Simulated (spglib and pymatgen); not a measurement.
```cif
data_Ce12S16
_chemical_formula_sum 'Ce12 S16'
_space_group_name_H-M_alt 'I-43d'
_space_group_IT_number 220
_space_group_name_Hall 'I -4bd 2c 3'
_cell_length_a 8.53709
_cell_length_b 8.53709
_cell_length_c 8.53709
_cell_angle_alpha 90.000
_cell_angle_beta 90.000
_cell_angle_gamma 90.000
loop_
_atom_site_label
_atom_site_type_symbol
_atom_site_symmetry_multiplicity
_atom_site_Wyckoff_symbol
_atom_site_fract_x
_atom_site_fract_y
_atom_site_fract_z
_atom_site_occupancy
Ce1 Ce 12 b 0.12500 0.50000 0.25000 1
S1 S 16 c 0.17447 0.17447 0.17447 1
```

**Question.** Decompose the zone-centre vibrations into irreducible representations and say which are IR or Raman active.

**Answer.** Point group -43m, 14 atoms in the primitive cell, 42 modes. Γ = A1 + 2A2 + 3E + 5T1 + 6T2. Acoustic: T2. IR active: 5T2. Raman active: A1 + 3E + 5T2. Silent: 2A2 + 5T1. (Labels as in phonopy's character tables, standard setting.)

Coordinates from mp-1382 of the Materials Project (computed, not measured). By spglib and pymatgen, symprec 0.01 Å.
